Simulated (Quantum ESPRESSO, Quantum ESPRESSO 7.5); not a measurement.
# S on fcc sites of Ti(0001): a series in the coverage

Wanted: a table for S on fcc sites of Ti(0001) against the coverage, and what can be fitted to it.

Main program and level: Quantum ESPRESSO 7.5; plane-wave DFT, PBE, GBRV ultrasoft pseudopotentials.

**1. The structure**

The structure is hexagonal, space group P6_3/mmc (No. 194). The conventional cell has a = 2.950 Å, b = 2.950 Å, c = 4.685 Å, α = 90.00°, β = 90.00°, γ = 120.00°. Nearest to Ti lie 12 Ti at 2.90 to 2.95 Å.

As a file:

```cif
data_structure
_symmetry_space_group_name_H-M 'P 1'
_symmetry_Int_Tables_number 1
_cell_length_a 2.9500
_cell_length_b 2.9500
_cell_length_c 4.6846
_cell_angle_alpha 90.000
_cell_angle_beta 90.000
_cell_angle_gamma 120.000
_cell_volume 35.31
loop_
_atom_site_label
_atom_site_type_symbol
_atom_site_fract_x
_atom_site_fract_y
_atom_site_fract_z
_atom_site_occupancy
Ti1 Ti 0.33333 0.66667 0.25000 1
Ti2 Ti 0.66667 0.33333 0.75000 1
```

Set-up: Slabs of 3 layers, covered on the upper face; adsorbates and the top layer relax in a periodic cell, the rest is held (the clean slab relaxes both outer layers); a run under open boundaries (ESM, bc1) gives both vacuum levels. Cells of one to 9 surface sites carry the coverages, on meshes of like density; cold smearing of 0.02 Ry. The slabs take the lattice constants of the bulk relaxed by the same program.

Members 0.1667, 0.25, 0.3333, 0.5 and 0.6667 took the same steps and show in the table alone.

**2. Relaxing cell and ions of the reference**

The bulk crystal is relaxed in cell and atoms; the members are built on its lattice constants.

ref.vc.in reads:

```
&control
  prefix = 'ref.vc'
  outdir = './out'
  pseudo_dir = './pseudo'
  nstep = 40
  forc_conv_thr = 0.0003
  calculation = 'vc-relax'
/
&system
  ibrav = 0
  nat = 2
  ntyp = 1
  ecutwfc = 50
  ecutrho = 250
  occupations = 'smearing'
  smearing = 'mv'
  degauss = 0.02
/
&electrons
  conv_thr = 1e-09
  mixing_beta = 0.4
  electron_maxstep = 120
/
&ions
/
&cell
  press_conv_thr = 0.3
/
ATOMIC_SPECIES
  Ti  47.8670  ti_pbe_v1.4.uspp.F.UPF
CELL_PARAMETERS angstrom
  2.95000000000000 0.00000000000000 0.00000000000000
  -1.47500000000000 2.55477494116409 0.00000000000000
  0.00000000000000 0.00000000000000 4.68460000000000
ATOMIC_POSITIONS crystal
  Ti  0.333333333333 0.666666666667 0.250000000000
  Ti  0.666666666667 0.333333333333 0.750000000000
K_POINTS automatic
  16 16 9 0 0 0
```

On the command line:

```sh
> OMP_NUM_THREADS=1 mpirun -n 16 pw.x -nk 16 -in ref.vc.in > ref.vc.out
```

What it wrote:

```text
Program PWSCF v.7.5 starts
[citation notice left out]

     Parallel version (MPI & OpenMP), running on      16 processor cores
     Number of MPI processes:                16
     Threads/MPI process:                     1

     MPI processes distributed on     1 nodes
[...]
Current dimensions of program PWSCF are:
     Max number of different atomic species (ntypx) = 10
     Max number of k-points (npk) =  40000
     Max angular momentum in pseudopotentials (lmaxx) =  4
     Message from routine setup:
     using ibrav=0 with symmetry is DISCOURAGED, use correct ibrav instead

     K-points division:     npool     =      16
     Subspace diagonalization in iterative solution of the eigenvalue problem:
     a serial algorithm will be used

     G-vector sticks info
     --------------------
     sticks:   dense  smooth     PW     G-vecs:    dense   smooth      PW
     Sum         535     433    127                15891    11415    1925

     Using Slab Decomposition

     bravais-lattice index     =            0
     lattice parameter (alat)  =       5.5747  a.u.
     unit-cell volume          =     238.2560 (a.u.)^3
     number of atoms/cell      =            2
     number of atomic types    =            1
     number of electrons       =        24.00
     number of Kohn-Sham states=           16
     kinetic-energy cutoff     =      50.0000  Ry
     charge density cutoff     =     250.0000  Ry
     scf convergence threshold =      1.0E-09
     mixing beta               =       0.4000
     number of iterations used =            8  plain     mixing
     energy convergence thresh.=      1.0E-04
     force convergence thresh. =      3.0E-04
     press convergence thresh. =      3.0E-01
     Exchange-correlation=  SLA  PW   PBX  PBC
                           (   1   4   3   4   0   0   0)
     nstep                     =           40

     celldm(1)=   5.574692  celldm(2)=   0.000000  celldm(3)=   0.000000
     celldm(4)=   0.000000  celldm(5)=   0.000000  celldm(6)=   0.000000

     crystal axes: (cart. coord. in units of alat)
               a(1) = (   1.000000   0.000000   0.000000 )
               a(2) = (  -0.500000   0.866025   0.000000 )
               a(3) = (   0.000000   0.000000   1.588000 )

     reciprocal axes: (cart. coord. in units 2 pi/alat)
               b(1) = (  1.000000  0.577350 -0.000000 )
               b(2) = (  0.000000  1.154701  0.000000 )
               b(3) = (  0.000000 -0.000000  0.629723 )

     PseudoPot. # 1 for Ti read from file:
     ./pseudo/ti_pbe_v1.4.uspp.F.UPF
     Pseudo is Ultrasoft + core correction, Zval = 12.0
     Generated by new atomic code, or converted to UPF format
     Using radial grid of  851 points,  6 beta functions with:
                l(1) =   0
                l(2) =   0
                l(3) =   1
                l(4) =   1
                l(5) =   2
                l(6) =   2
     Q(r) pseudized with  6 coefficients,  rinner =    1.000   1.000   1.000
                                                       1.000   1.000

     atomic species   valence    mass     pseudopotential
     Ti               12.00    47.86700     Ti( 1.00)

     24 Sym. Ops., with inversion, found (12 have fractional translation)

   Cartesian axes

     site n.     atom                  positions (alat units)
         1        Ti     tau(   1) = (  -0.0000000   0.5773503   0.3970000  )
         2        Ti     tau(   2) = (   0.5000000   0.2886751   1.1910000  )

     number of k points=   150  Marzari-Vanderbilt smearing, width (Ry)=  0.0200

     Number of k-points >= 100: set verbosity='high' to print them.

     Dense  grid:    15891 G-vectors     FFT dimensions: (  30,  30,  48)

     Smooth grid:    11415 G-vectors     FFT dimensions: (  25,  25,  40)

     Estimated max dynamical RAM per process >      19.84 MB

     Estimated total dynamical RAM >     259.22 MB

     Check: negative core charge=   -0.000008

     Initial potential from superposition of free atoms

     starting charge      21.9999, renormalised to      24.0000

     negative rho (up, down):  2.727E-03 0.000E+00
     Starting wfcs are   20 randomized atomic wfcs

     total cpu time spent up to now is        0.5 secs

     per-process dynamical memory:    19.8 Mb

     Self-consistent Calculation

     iteration #  1     ecut=    50.00 Ry     beta= 0.40
     Davidson diagonalization with overlap
     ethr =  1.00E-02,  avg # of iterations =  3.9

     negative rho (up, down):  2.748E-03 0.000E+00

     total cpu time spent up to now is        1.0 secs

     total energy              =    -238.31107569 Ry
     estimated scf accuracy    <       1.26624166 Ry

     iteration #  2     ecut=    50.00 Ry     beta= 0.40
[...]
negative rho (up, down):  2.520E-03 0.000E+00

[...]
total energy              =    -238.46453699 Ry
     estimated scf accuracy    <       0.04991304 Ry

     iteration #  3     ecut=    50.00 Ry     beta= 0.40
[...]
negative rho (up, down):  2.374E-03 0.000E+00

[...]
total energy              =    -238.49822241 Ry
     estimated scf accuracy    <       0.02486302 Ry

     iteration #  4     ecut=    50.00 Ry     beta= 0.40
[...]
negative rho (up, down):  1.986E-03 0.000E+00

[...]
total energy              =    -238.50020016 Ry
     estimated scf accuracy    <       0.00252145 Ry

     iteration #  5     ecut=    50.00 Ry     beta= 0.40
[...]
negative rho (up, down):  1.996E-03 0.000E+00

[...]
total energy              =    -238.50122718 Ry
     estimated scf accuracy    <       0.00021986 Ry

     iteration #  6     ecut=    50.00 Ry     beta= 0.40
[...]
negative rho (up, down):  1.992E-03 0.000E+00

[...]
total energy              =    -238.50120382 Ry
     estimated scf accuracy    <       0.00009282 Ry

     iteration #  7     ecut=    50.00 Ry     beta= 0.40
[...]
negative rho (up, down):  1.997E-03 0.000E+00

[...]
total energy              =    -238.50121299 Ry
     estimated scf accuracy    <       0.00000529 Ry

     iteration #  8     ecut=    50.00 Ry     beta= 0.40
[...]
negative rho (up, down):  1.995E-03 0.000E+00

[...]
total energy              =    -238.50121697 Ry
     estimated scf accuracy    <       0.00000652 Ry

[...]
Gradient error          =      4.3E-27 Ry/Bohr
     Cell gradient error     =      1.1E+01 kbar

     number of scf cycles    =   2
     number of bfgs steps    =   1

     enthalpy           old  =    -238.5012168529 Ry
     enthalpy           new  =    -238.5014004233 Ry

     CASE: enthalpy          _new < enthalpy          _old

     new trust radius        =       0.0099924778 bohr
     new conv_thr            =            1.0E-11 Ry

     new unit-cell volume =    234.52114 a.u.^3 (    34.75245 Ang^3 )
     density =      4.57436 g/cm^3

CELL_PARAMETERS (angstrom)
   2.936849552  -0.000000000   0.000000000
  -1.468424776   2.543386319   0.000000000
   0.000000000   0.000000000   4.652553487

ATOMIC_POSITIONS (crystal)
Ti               0.3333333333        0.6666666667        0.2500000000
Ti               0.6666666667        0.3333333333        0.7500000000

[...]
NEW-OLD atomic charge density approx. for the potential
     New effective cutoffs (rho, wfc):  252.57   50.68

     Check: negative core charge=   -0.000008

     negative rho (up, down):  1.961E-03 0.000E+00

     total cpu time spent up to now is        7.6 secs

     per-process dynamical memory:    26.4 Mb

     Self-consistent Calculation

     iteration #  1     ecut=    50.00 Ry     beta= 0.40
     Davidson diagonalization with overlap
     ethr =  1.00E-06,  avg # of iterations =  3.0

     Threshold (ethr) on eigenvalues was too large:
     Diagonalizing with lowered threshold

     Davidson diagonalization with overlap
     ethr =  1.39E-08,  avg # of iterations =  3.2

     negative rho (up, down):  1.963E-03 0.000E+00

     total cpu time spent up to now is        8.3 secs

     total energy              =    -238.50144757 Ry
     estimated scf accuracy    <       0.00000442 Ry

[...]
iteration #  7     ecut=    50.00 Ry     beta= 0.40
[...]
negative rho (up, down):  1.965E-03 0.000E+00

[...]
End of self-consistent calculation

     Number of k-points >= 100: set verbosity='high' to print the bands.

     the Fermi energy is    13.3782 ev

!    total energy              =    -238.50144861 Ry
     estimated scf accuracy    <          7.9E-12 Ry
     smearing contrib. (-TS)   =       0.00021332 Ry
     internal energy E=F+TS    =    -238.50166193 Ry

     The total energy is F=E-TS. E is the sum of the following terms:
     one-electron contribution =     -81.00626273 Ry
     hartree contribution      =      48.49779549 Ry
     xc contribution           =     -36.07593475 Ry
     ewald contribution        =    -169.91725994 Ry

     convergence has been achieved in   7 iterations

     negative rho (up, down):  1.965E-03 0.000E+00

     Forces acting on atoms (cartesian axes, Ry/au):

     atom    1 type  1   force =     0.00000000    0.00000000   -0.00000000
     atom    2 type  1   force =     0.00000000    0.00000000    0.00000000

     Total force =     0.000000     Total SCF correction =     0.000000

     Computing stress (Cartesian axis) and pressure

     negative rho (up, down):  1.965E-03 0.000E+00
          total   stress  (Ry/bohr**3)                   (kbar)     P=        0.08
   0.00000712  -0.00000000   0.00000000            1.05       -0.00        0.00
  -0.00000000   0.00000712   0.00000000           -0.00        1.05        0.00
   0.00000000   0.00000000  -0.00001267            0.00        0.00       -1.86

     Energy error            =      4.8E-05 Ry
     Gradient error          =      2.5E-27 Ry/Bohr
     Cell gradient error     =      1.9E+00 kbar

     number of scf cycles    =   3
     number of bfgs steps    =   2

     enthalpy           old  =    -238.5014004233 Ry
     enthalpy           new  =    -238.5014486069 Ry

     CASE: enthalpy          _new < enthalpy          _old

     new trust radius        =       0.0013471734 bohr
     new conv_thr            =            1.0E-11 Ry

     new unit-cell volume =    234.47257 a.u.^3 (    34.74525 Ang^3 )
     density =      4.57530 g/cm^3

CELL_PARAMETERS (angstrom)
   2.937191449  -0.000000000   0.000000000
  -1.468595724   2.543682410   0.000000000
   0.000000000   0.000000000   4.650507071

ATOMIC_POSITIONS (crystal)
Ti               0.3333333333        0.6666666667        0.2500000000
Ti               0.6666666667        0.3333333333        0.7500000000

[...]
NEW-OLD atomic charge density approx. for the potential
     New effective cutoffs (rho, wfc):  252.76   50.73

     Check: negative core charge=   -0.000008

     negative rho (up, down):  1.965E-03 0.000E+00

     total cpu time spent up to now is       10.6 secs

     per-process dynamical memory:    26.4 Mb

[...]
!    total energy              =    -238.50145008 Ry
[...]
Total force =     0.000000     Total SCF correction =     0.000000
[...]
number of bfgs steps    =   3
[...]
new trust radius        =       0.0014823893 bohr
[...]
!    total energy              =    -238.50145156 Ry
[...]
Total force =     0.000000     Total SCF correction =     0.000000
[...]
number of bfgs steps    =   4
[...]
new trust radius        =       0.0022246961 bohr
[...]
!    total energy              =    -238.50145258 Ry
[...]
Total force =     0.000000     Total SCF correction =     0.000000
[...]
Self-consistent Calculation

     iteration #  1     ecut=    50.00 Ry     beta= 0.40
     Davidson diagonalization with overlap
     c_bands:  1 eigenvalues not converged
     ethr =  1.00E-06,  avg # of iterations = 16.8

     negative rho (up, down):  3.353E-03 0.000E+00

     total cpu time spent up to now is       18.5 secs

     total energy              =    -238.28121262 Ry
     estimated scf accuracy    <       1.33655043 Ry

[...]
iteration # 14     ecut=    50.00 Ry     beta= 0.40
[...]
negative rho (up, down):  2.424E-03 0.000E+00

[...]
End of self-consistent calculation

     Number of k-points >= 100: set verbosity='high' to print the bands.

     the Fermi energy is    13.3787 ev

!    total energy              =    -238.50144954 Ry
     estimated scf accuracy    <          2.8E-12 Ry
     smearing contrib. (-TS)   =       0.00020399 Ry
     internal energy E=F+TS    =    -238.50165353 Ry

     The total energy is F=E-TS. E is the sum of the following terms:
     one-electron contribution =     -81.01464006 Ry
     hartree contribution      =      48.50112015 Ry
     xc contribution           =     -36.07592442 Ry
     ewald contribution        =    -169.91220920 Ry

     convergence has been achieved in  14 iterations

     negative rho (up, down):  2.424E-03 0.000E+00

     Forces acting on atoms (cartesian axes, Ry/au):

     atom    1 type  1   force =    -0.00000000   -0.00000000    0.00000000
     atom    2 type  1   force =     0.00000000    0.00000000   -0.00000000

     Total force =     0.000000     Total SCF correction =     0.000000

     Computing stress (Cartesian axis) and pressure

     negative rho (up, down):  2.424E-03 0.000E+00
          total   stress  (Ry/bohr**3)                   (kbar)     P=        0.05
   0.00000057   0.00000000  -0.00000000            0.08        0.00       -0.00
   0.00000000   0.00000057   0.00000000            0.00        0.08        0.00
  -0.00000000   0.00000000  -0.00000015           -0.00        0.00       -0.02

[...]
=------------------------------------------------------------------------------=
   JOB DONE.
=------------------------------------------------------------------------------=
```

Run time: 24 s. Hardware: 16 MPI ranks of Arm Neoverse V1, shared host; peak memory 0.9 GiB; 6.3 min of CPU time.

Step by step:

```
step  energy less that of the first step (eV)  largest force (eV/Å)  volume (Å³)
   1                                   0.0000                0.0000        35.31
   2                                  -0.0025                0.0000        34.99
   3                                  -0.0032                0.0000        34.75
   4                                  -0.0032                0.0000        34.75
   5                                  -0.0032                0.0000        34.75
   6                                  -0.0032                0.0000        34.75
   7                                  -0.0032                0.0000        34.75
```

```
conventional cell, symmetrised  before  after  change
                         a (Å)   2.950  2.939  -0.4 %
                         b (Å)   2.950  2.939  -0.4 %
                         c (Å)   4.685  4.645  -0.8 %
              volume (Å³/atom)   17.65  17.38  -1.6 %
```

Final coordinates:

```
Ti
1.0
     2.93931    0.00000    0.00000
    -1.46965    2.54552    0.00000
     0.00000    0.00000    4.64488
Ti
2
Direct
  0.33333 0.66667 0.25000
  0.66667 0.33333 0.75000
```

 The last row is no step: it is a fresh SCF in the final cell with a new plane-wave basis, +0 meV from the row before.

This step gave:

| Quantity | Value |
| --- | --- |
| free energy | -3244.9775 eV |
| Fermi energy | 13.38 eV |

[end of part 1 of 9]

[Logs are printed without paths, hosts, clocks, repeated set-up lines and the standing remarks that a program may print on its own settings, such as how far it seeks lower states.]

[Hosts, paths, dates, database ids (printed as entryN), source tags and the programs' standing remarks are cut or masked in the printed files.]

[Maps of the electrostatic potential energy from the unnamed code leave out the sawtooth potential of an applied field or a dipole correction, so their vacuum need not be flat; planar profiles and work functions include it.]
